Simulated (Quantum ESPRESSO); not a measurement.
K₂LiBiCl₆ (changed cell): field gradients at the nuclei

```
CELL_PARAMETERS angstrom
      0.00000     5.22215     5.38040
      5.22215     0.00000     5.38040
      5.22215     5.22215     0.00000
ATOMIC_POSITIONS crystal
  K  0.75000 0.75000 0.75000
  K  0.25000 0.25000 0.25000
  Li 0.50000 0.50000 0.50000
  Bi 0.00000 0.00000 0.00000
  Cl 0.74132 0.25868 0.25868
  Cl 0.25868 0.74132 0.74132
  Cl 0.25868 0.74132 0.25868
  Cl 0.74132 0.25868 0.74132
  Cl 0.25279 0.25279 0.74721
  Cl 0.74721 0.74721 0.25279
```
The cell was made here from a computed Materials Project entry: strained by +2 % along the cube axis and by -1 % across it, atoms relaxed (PBE without dispersion, pw.x of a modified build of Quantum ESPRESSO, symmetry kept). The parent is K2LiBiCl6 in Fm-3m; whether this form has been observed was not checked. Stability against distortions was not tested.

Computed: field gradients by a PBE PAW density (pw.x of Quantum ESPRESSO, JTH datasets) with the all-electron reconstruction of Petrilli and co-workers, 25 Ha, k-mesh 4×4×4 through Γ.

```json
[
 {"site": "K (atoms 1, 2)", "site symmetry": "-4m2", "Vzz (10²¹ V/m²)": "under 0.2", "η_Q": "–", "∣C_Q∣ (MHz)": "under 0.27 (³⁹K)"},
 {"site": "Li (atom 3)", "site symmetry": "4/mmm", "Vzz (10²¹ V/m²)": "under 0.2", "η_Q": "–", "∣C_Q∣ (MHz)": "under 0.19 (⁷Li)"},
 {"site": "Bi (atom 4)", "site symmetry": "4/mmm", "Vzz (10²¹ V/m²)": "under 0.2", "η_Q": "–", "∣C_Q∣ (MHz)": "under 2.4 (²⁰⁹Bi)"},
 {"site": "Cl1 (atoms 5, 6, 7, 8)", "site symmetry": "m2m", "Vzz (10²¹ V/m²)": "9.90", "η_Q": "0.05", "∣C_Q∣ (MHz)": "19.6 (³⁵Cl)"},
 {"site": "Cl2 (atoms 9, 10)", "site symmetry": "4mm", "Vzz (10²¹ V/m²)": "9.62", "η_Q": "0.00", "∣C_Q∣ (MHz)": "19.0 (³⁵Cl)"}
]
```

Quadrupole moments taken as inputs (sizes, barn, from the tables of PySCF and pymatgen): ³⁹K 0.0585, ⁷Li 0.0401, ²⁰⁹Bi 0.516, ³⁵Cl 0.0817.

Convention: |Vzz| is the largest principal value, η_Q = (Vxx − Vyy)/Vzz, |C_Q| = |eQVzz/h|. Cores are frozen. Against all-electron runs on small test molecules, this scheme's |Vzz| missed by −3 to −9 % on Cl. Static lattice: thermal averaging is not included.
